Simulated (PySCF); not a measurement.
Gas-phase reaction: 3 C4H6 (butadiene) + C3H6 (propylene) → 3 C5H8 (cyclic)

Computed with PySCF and rigid-rotor harmonic-oscillator thermochemistry at 1 bar. Table values come from the NASA 1993 polynomials. † marks an energy on the PBE0/def2-TZVP geometry and frequencies. MP2 freezes the core. All species are closed-shell singlets. MP2 isn't extrapolated to the basis-set limit. The table's entry may be an old estimate for C5H8 (cyclic) (not checked at source).

MP2/def2-TZVPP† gives ΔH°(298 K) = -293.0 kJ.

### Question
What does r2SCAN/def2-TZVP† give, and where does the table lie?

### Answer
r2SCAN/def2-TZVP†: -245.0 kJ. Table: -248.0 kJ.
